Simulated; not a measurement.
A relaxation of the atoms of Sr3Mn (P1, 4 atoms in the cell) with the program.

Computed with PBE (plane waves, PAW).

The change in words: atoms moved at random; relax: default → atoms; relax.f_tol: default → 0.1 eV/Å. Reference geometry:
```
CELL_PARAMETERS angstrom
      5.36876     0.00000     0.00000
      0.00000     5.36876     0.00000
      0.00000     0.00000     5.36876
ATOMIC_POSITIONS crystal
  Sr 0.99570 0.51577 0.51884
  Sr 0.52076 0.47112 0.00212
  Sr 0.47411 0.02337 0.48943
  Mn 0.00943 0.98975 0.98961
```
Moments meant for the start (each program seeds them in its own way; μB, in the order of the atoms Sr Sr Sr Mn): 0.0 0.0 0.0 4.0.

Reference input (self-consistent single point, DFT, PBE, plane waves, default PAW files): kpoints.mp_grid.grid = 4 4 4; hamiltonian.xc = pbe; hamiltonian.pseudopotentials = {kind: paw} (the program's default PAW files); magnetization.spin_polarized = true; scf.occupations.method = methfessel_paxton; scf.occupations.width = 0.02 Ry. This run's input differs from it in these lines:

Input for the program:
```diff
@@ -7,6 +7,6 @@
   atoms:
-    - { symbol: Sr, position: [-0.004296, 0.515768, 0.518843] }
-    - { symbol: Sr, position: [0.520762, 0.471118, 0.002118] }
-    - { symbol: Sr, position: [0.474108, 0.023365, 0.489432] }
-    - { symbol: Mn, position: [0.009426, -0.010250, -0.010393], spin: 4.0 }
+    - { symbol: Sr, position: [-0.001778, 0.517769, 0.525904] }
+    - { symbol: Sr, position: [0.516479, 0.465601, 0.000980] }
+    - { symbol: Sr, position: [0.477245, 0.013713, 0.493731] }
+    - { symbol: Mn, position: [0.008055, 0.002918, -0.020615], spin: 4.0 }
 kpoints:
@@ -20,2 +20,4 @@
   occupations: { method: methfessel_paxton, width: 0.02 Ry }
+relax:
+  f_tol: 0.1
 output:
```

Output, abridged:

```
   [... SCF lines of the steps left out ...]
relax step   1: F+E_penalty+E_count = -14529.53958304 eV  Δ(F+E_penalty+E_count) = +0.000e0 eV  max|allowed force component| = 4.673e-1 eV/Å  Δτ_max = 0.0000 Å  (15 SCF iters, dr2 threshold 1.00e-4 eV, accepted)
relax step   2: F+E_penalty+E_count = -14529.61625673 eV  Δ(F+E_penalty+E_count) = -7.667e-2 eV  max|allowed force component| = 1.843e-1 eV/Å  Δτ_max = 0.1266 Å  (6 SCF iters, dr2 threshold 1.36e-5 eV, accepted)
relax step   3: F+E_penalty+E_count = -14529.64481509 eV  Δ(F+E_penalty+E_count) = -2.856e-2 eV  max|allowed force component| = 7.623e-3 eV/Å  Δτ_max = 0.0972 Å  (9 SCF iters, accepted)
the relaxation's final electronic state is not compared with the one that a single-point calculation of its input finds at the relaxed geometry …
Stability not checked (fill_not_monotonic)
Magnetization: 4.5574 μB (24.7787 up, 20.2213 down)
Absolute magnetization: 4.9910 μB (∫|ρ↑−ρ↓|, with the PAW one-centre terms)
Spin contamination: 0.3312 ħ² per cell (⟨S²⟩ above its minimum at these occupations)
   [... lines left out ...]
Free energy (F): -14529.644815 eV
Fermi energy:    6.966244 eV
   [... lines left out ...]
  atoms:
    - { symbol: Sr, position: [-7.359345244883077e-5, 0.5007956892002913, 0.5006694949623486] }
    - { symbol: Sr, position: [0.500546127871648, 0.49897435581632604, 0.00023075663066097503] }
    - { symbol: Sr, position: [0.4992606218136977, -0.0002244328727359762, 0.4999472913619909] }
    - { symbol: Mn, position: [0.0002678437671031625, 0.0004553878561185814, -0.0008475429550005034] }
```

The run converged. 

Summary of the result:
```
Item                                                      Value
-----------------------------------------------  --------------
Free energy E − TS (on the zero of these files)  -14529.6448 eV
Fermi level (on the code's own zero)                    6.97 eV
Pressure                                               1.36 GPa
Largest force (vector length)                        0.010 eV/Å
Size of the cell's spin moment                          4.56 μB
Relaxation steps                                              3
```

The starting cell was generated: these elements placed on a structure prototype, without a prior relaxation; it need not be a known phase or ordering of this composition. Its atoms were displaced at random. For this run, on top of that: atoms moved at random. With one magnetic atom in the cell only a parallel order is possible. The program's pressure includes its estimate of the finite-basis (Pulay) stress.

Cost on one core of a shared machine: roughly 90 s.
